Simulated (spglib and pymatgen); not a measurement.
**SmMoBrO$_{4}$ structure problem**

```cif
data_Br4Mo4O16Sm4
_chemical_formula_sum 'Sm4 Mo4 Br4 O16'
_space_group_name_H-M_alt 'P-1'
_space_group_IT_number 2
_space_group_name_Hall '-P 1'
_cell_length_a 7.00345
_cell_length_b 7.43204
_cell_length_c 11.24543
_cell_angle_alpha 106.206
_cell_angle_beta 106.949
_cell_angle_gamma 92.340
loop_
_atom_site_label
_atom_site_type_symbol
_atom_site_symmetry_multiplicity
_atom_site_Wyckoff_symbol
_atom_site_fract_x
_atom_site_fract_y
_atom_site_fract_z
_atom_site_occupancy
Sm1 Sm 2 i 0.64330 0.12500 0.73020 1
Sm2 Sm 2 i 0.60500 0.35310 0.23100 1
Mo1 Mo 2 i 0.26570 0.18430 0.86620 1
Mo2 Mo 2 i 0.22520 0.40840 0.36950 1
Br1 Br 2 i 0.74210 0.02370 0.48250 1
Br2 Br 2 i 0.80420 0.28500 0.01890 1
O1 O 2 i 0.32610 0.27030 0.03870 1
O2 O 2 i 0.00060 0.13450 0.79300 1
O3 O 2 i 0.62500 0.65670 0.20140 1
O4 O 2 i 0.60840 0.02100 0.18040 1
O5 O 2 i 0.04040 0.63860 0.67730 1
O6 O 2 i 0.30160 0.57460 0.29670 1
O7 O 2 i 0.32060 0.49290 0.54350 1
O8 O 2 i 0.34010 0.20350 0.30110 1
```

Problem. Compute the powder pattern for Cu Kα radiation (λ = 1.54184 Å).

Solution. Simulated powder pattern, Cu Kα, λ = 1.54184 Å (kinematic, ideal powder, no thermal factors, no anomalous dispersion; the 30 strongest lines at most, above 1 %, up to 2θ = 90°):

```tsv
2θ (°)	I/Imax (%)	hkl
13.33	37	(100)
17.31	19	(002)
23.99	100	(0 -2 1)
25.08	47	(102)
26.85	20	(200)
27.24	8.3	(1 -2 1)
28.04	17	(-2 1 1)
29.10	20	(2 1 -2)
30.60	14	(-2 1 2)
30.99	21	(-1 1 3)
31.88	10	(2 1 -3)
32.28	27	(1 1 -4)
34.69	16	(121)
35.03	5.6	(004)
35.27	8.7	(1 -2 3)
35.29	9.8	(-2 1 3)
35.84	7.9	(2 -2 1)
36.68	6.9	(2 1 -4)
36.78	6.0	(2 2 -1)
38.83	8.6	(-1 1 4)
40.04	5.6	(-3 1 1)
41.04	5.6	(3 1 -2)
41.60	7.8	(104)
45.61	6.4	(-2 3 1)
46.20	10.0	(2 3 -3)
48.63	12	(1 3 -5)
49.12	13	(0 -4 2)
51.63	6.6	(-1 3 3)
56.75	5.3	(-3 0 6)
60.97	5.7	(-3 2 5)+(034)
```

Coordinates from mp-1194049 of the Materials Project (computed, not measured). (spglib and pymatgen; tolerance 0.01 Å.)
